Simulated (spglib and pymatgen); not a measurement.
BaBOF3 structure problem

```cif
data_B4Ba4F12O4
_chemical_formula_sum 'Ba4 B4 O4 F12'
_space_group_name_H-M_alt 'Pnma'
_space_group_IT_number 62
_space_group_name_Hall '-P 2ac 2n'
_cell_length_a 9.35712
_cell_length_b 5.18190
_cell_length_c 6.95176
_cell_angle_alpha 90.000
_cell_angle_beta 90.000
_cell_angle_gamma 90.000
loop_
_atom_site_label
_atom_site_type_symbol
_atom_site_symmetry_multiplicity
_atom_site_Wyckoff_symbol
_atom_site_fract_x
_atom_site_fract_y
_atom_site_fract_z
_atom_site_occupancy
Ba1 Ba 4 c 0.19185 0.25000 0.17583 1
B1 B 4 c 0.07866 0.25000 0.67551 1
O1 O 4 c 0.19631 0.25000 0.56313 1
F1 F 4 c 0.06312 0.75000 0.41062 1
F2 F 8 d 0.07150 0.02646 0.81518 1
```

Task: List the strongest reflections for Fe Kα radiation (λ = 1.93735 Å).

Result: Simulated powder pattern, Fe Kα, λ = 1.93735 Å (kinematic, ideal powder, no thermal factors, no anomalous dispersion; the 30 strongest lines at most, above 1 %, up to 2θ = 90°):

```
2θ (°)  I/Imax (%)          hkl
------  ----------  -----------
23.90           31        (200)
26.97           77        (011)
28.90           18        (201)
29.56           36        (111)
32.36           29        (002)
32.39           66        (210)
34.59           52        (102)
36.34          100        (211)
41.12           27        (112)
43.91           30        (020)
46.45           18        (212)
49.33           19        (302)
50.60           28        (220)
51.02           11        (103)
51.81           39        (401)
53.42           37        (221)
54.04           40        (410)
54.42           32        (312)
56.00           50        (113)
57.07           40        (122)
61.36           11        (222)
62.77           14        (303)
70.20           10        (421)
70.60           10        (031)
76.18           14        (512)
79.74           19        (323)
83.35           12        (314)
85.54           16        (124)
88.39           15  (430)+(423)
90.00           13        (133)
```

Coordinates from mp-13680 of the Materials Project (computed, not measured). (spglib and pymatgen; tolerance 0.01 Å.)
